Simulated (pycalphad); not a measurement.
Source of the numbers: pycalphad with the COST 507 light-alloy database (1999); pressure 1 atm. These are 1990s assessments: newer ones move some temperatures and phases. Diffusion is slow at the low end, where real alloys seldom reach equilibrium.

**Question.** How does the equilibrium phase assembly of Fe-0.28Ti (at.%) change on cooling from 2150 K to 500 K?

**Answer.** 
```tsv
T (K)	phases above	phases below
1807.2	liquid	bcc + liquid
1799.5	bcc + liquid	bcc
1638.1	bcc	bcc + fcc
1619.1	bcc + fcc	fcc
1238.1	fcc	bcc + fcc
1205.9	bcc + fcc	bcc
658.1	bcc	bcc + LAVES_C14
```
Changes were sought between steps of 75 K, so a narrower field can be missed.

Database names, with the compositions (at.%) that they take in these runs: LAVES_C14: Fe 67 Ti 33.
